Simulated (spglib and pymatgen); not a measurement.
```cif
data_Cr4Cs8F24
_chemical_formula_sum 'Cs8 Cr4 F24'
_space_group_name_H-M_alt 'Fm-3m'
_space_group_IT_number 225
_space_group_name_Hall '-F 4 2 3'
_cell_length_a 9.16179
_cell_length_b 9.16179
_cell_length_c 9.16179
_cell_angle_alpha 90.000
_cell_angle_beta 90.000
_cell_angle_gamma 90.000
loop_
_atom_site_label
_atom_site_type_symbol
_atom_site_symmetry_multiplicity
_atom_site_Wyckoff_symbol
_atom_site_fract_x
_atom_site_fract_y
_atom_site_fract_z
_atom_site_occupancy
Cs1 Cs 8 c 0.25000 0.25000 0.25000 1
Cr1 Cr 4 a 0.00000 0.00000 0.00000 1
F1 F 24 e 0.00000 0.00000 0.20447 1
```

Problem. What layers does a cut along (110) meet, and what is the surface unit cell?

Solution. Surface mesh 6.478 Å × 9.162 Å, angle 90.0°, area 59.35 Å². The stacking repeats (up to a lateral shift) every 3.239 Å. Layers (atoms within 0.1 Å grouped), per mesh:

```
layer  height (Å)      atoms  gap to next (Å)
-----  ----------  ---------  ---------------
1            0.00         F2             0.59
2            0.59         F2             1.32
3            1.91  Cr F2 Cs2             1.32
```

Coordinates from mp-557324 of the Materials Project (computed, not measured). By spglib and pymatgen, symprec 0.01 Å.
